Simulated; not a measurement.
The work function (top / bottom face where they differ) in a series of structures.

Cell A: a slab of TaN (rock salt, Fm-3m) cut along (100), 36 atoms, square cell of 6.25 Å (39.0 Å²), symmetry P1 within 0.02 Å, 9.6 Å thick under 15 Å of vacuum, in-plane vectors held at the crystal's; planes from bottom to top: Ta4N4 × 3 | Ta4N3 | N | CH3; N missing from the crystal's sites; added, foreign or displaced atoms, above the top plane: CH3N bound through N to 4 Ta at 2.30–2.32 Å; partly filled levels (a metallic host or states in the gap) with PBE; spin state with PBE: no moments, k-point mesh 4×4×1.
```
CELL_PARAMETERS angstrom
      6.24556     0.00000     0.00000
      0.00000     6.24556     0.00000
      0.00000     0.00000    24.45066
ATOMIC_POSITIONS crystal
  Ta 0.99631 0.99997 0.32849
  N  0.24967 0.24719 0.31558
  N  0.02780 0.99998 0.41193
  Ta 0.25132 0.27511 0.41057
  Ta 0.98176 0.99995 0.50102
  N  0.25184 0.23312 0.50194
  N  0.00139 0.00001 0.58708
  Ta 0.26612 0.26463 0.58819
  Ta 0.99936 0.49999 0.32856
  N  0.24967 0.75277 0.31557
  N  0.97365 0.49998 0.41390
  Ta 0.25133 0.72486 0.41057
  Ta 0.01523 0.49999 0.50615
  N  0.25187 0.76686 0.50192
  N  0.00137 0.49996 0.60191
  Ta 0.26598 0.73530 0.58817
  Ta 0.50690 0.99996 0.32875
  N  0.75016 0.25230 0.31431
  N  0.47458 0.99999 0.41445
  Ta 0.74946 0.22766 0.41016
  Ta 0.51550 0.99996 0.50601
  N  0.75441 0.26618 0.50123
  N  0.49709 0.99994 0.60155
  Ta 0.73616 0.26535 0.58804
  Ta 0.49458 0.49998 0.32833
  N  0.75016 0.74765 0.31429
  N  0.52765 0.49997 0.41319
  Ta 0.74944 0.77229 0.41015
  Ta 0.49308 0.50000 0.50460
  N  0.75438 0.73375 0.50121
  N  0.49861 0.50023 0.62994
  Ta 0.73625 0.73466 0.58803
  C  0.49509 0.50010 0.69126
  H  0.56925 0.64613 0.70817
  H  0.32983 0.49234 0.70722
  H  0.58274 0.36188 0.70822
```

Cell B: a slab of composition C2H6N16Ta16 built on TaN (rock salt, Fm-3m) (100), with 30 atoms on that crystal's sites, 40 atoms, square cell of 6.25 Å (39.0 Å²), symmetry P1 within 0.02 Å, 10.1 Å thick under 14 Å of vacuum, in-plane vectors held at the crystal's; planes from bottom to top: Ta4N4 × 3 | Ta4N2 | N2 | C2H2 | H4; foreign atoms: two times CH3 bound through C to 1 N at 1.47 Å; partly filled levels (a metallic host or states in the gap) with PBE; spin state with PBE: run without spin, k-point mesh 4×4×1.
```yaml
crystal:
  lattice:
    - [6.24556, 0.00000, 0.00000]
    - [0.00000, 6.24556, 0.00000]
    - [0.00000, 0.00000, 24.45066]
  atoms:
    - { symbol: Ta, position: [0.99594, 0.06751, 0.32145] }
    - { symbol: N, position: [0.24937, 0.31301, 0.30674] }
    - { symbol: N, position: [0.01225, 0.05116, 0.40770] }
    - { symbol: Ta, position: [0.23209, 0.33188, 0.40324] }
    - { symbol: Ta, position: [0.99895, 0.05549, 0.50187] }
    - { symbol: N, position: [0.25262, 0.30060, 0.49307] }
    - { symbol: N, position: [0.00309, 0.89857, 0.63921] }
    - { symbol: Ta, position: [0.26759, 0.32406, 0.58136] }
    - { symbol: Ta, position: [0.99978, 0.56209, 0.32155] }
    - { symbol: N, position: [0.24608, 0.81622, 0.30610] }
    - { symbol: N, position: [0.97932, 0.58627, 0.40617] }
    - { symbol: Ta, position: [0.26005, 0.80337, 0.40252] }
    - { symbol: Ta, position: [0.00879, 0.55465, 0.49740] }
    - { symbol: N, position: [0.25459, 0.81227, 0.49309] }
    - { symbol: N, position: [0.00153, 0.52170, 0.58816] }
    - { symbol: Ta, position: [0.23475, 0.82470, 0.58150] }
    - { symbol: Ta, position: [0.49978, 0.06209, 0.32155] }
    - { symbol: N, position: [0.74608, 0.31622, 0.30610] }
    - { symbol: N, position: [0.47932, 0.08627, 0.40617] }
    - { symbol: Ta, position: [0.76005, 0.30337, 0.40252] }
    - { symbol: Ta, position: [0.50879, 0.05465, 0.49740] }
    - { symbol: N, position: [0.75459, 0.31227, 0.49309] }
    - { symbol: N, position: [0.50153, 0.02170, 0.58816] }
    - { symbol: Ta, position: [0.73475, 0.32470, 0.58150] }
    - { symbol: Ta, position: [0.49594, 0.56751, 0.32145] }
    - { symbol: N, position: [0.74937, 0.81301, 0.30674] }
    - { symbol: N, position: [0.51225, 0.55116, 0.40770] }
    - { symbol: Ta, position: [0.73209, 0.83188, 0.40324] }
    - { symbol: Ta, position: [0.49895, 0.55549, 0.50187] }
    - { symbol: N, position: [0.75262, 0.80060, 0.49307] }
    - { symbol: N, position: [0.50309, 0.39857, 0.63921] }
    - { symbol: Ta, position: [0.76759, 0.82406, 0.58136] }
    - { symbol: C, position: [0.00133, 0.81186, 0.69494] }
    - { symbol: H, position: [0.14889, 0.85323, 0.71739] }
    - { symbol: H, position: [0.86600, 0.87640, 0.71883] }
    - { symbol: H, position: [0.98700, 0.63496, 0.69589] }
    - { symbol: C, position: [0.50133, 0.31186, 0.69494] }
    - { symbol: H, position: [0.64889, 0.35323, 0.71739] }
    - { symbol: H, position: [0.36600, 0.37640, 0.71883] }
    - { symbol: H, position: [0.48700, 0.13496, 0.69589] }
```

Computed with an electronic-structure code (plane waves, PAW), its PAW set soft_1, cutoff 420 eV, 500 eV for r2SCAN. The structures are at rest with PBE, within the held lattices; other levels are single points on them. Neutral cells; Fermi-Dirac smearing of at most 0.05 eV in the solids, energies taken to zero width. The lattices are those relaxed with PBE or held as stated, so at other levels the solids can be strained, which adds to the spread. Larger cells are relaxed from a start prepared with the learned potential CHGNet, on a coarser mesh till forces fall under 0.03 eV/Å, which some starts already meet. The structures are the rest points that the relaxations reached, not proven lowest. The runs are scalar-relativistic, without spin-orbit coupling. No correction for cell size. A dispersion term ran beside these levels; it doesn't touch the electrons. Vacuum level less Fermi level; the slabs are metallic.

### Question
What does r2SCAN give for the work function (top / bottom face where they differ) of each cell (eV)?

### Answer
```json
[
 {"cell": "A", "r2SCAN": "2.37 / 2.96"},
 {"cell": "B", "r2SCAN": "3.08 / 2.93"}
]
```

With r2SCAN the top face's value of B exceeds that of A by 0.71 eV.

### Question
And at the other levels?

### Answer
```json
[
 {"system": "A", "PBE": "2.53 / 3.12"},
 {"system": "B", "PBE": "3.09 / 3.04"}
]
```

With PBE the top face's value of B exceeds that of A by 0.56 eV.

The program is a first-principles code.
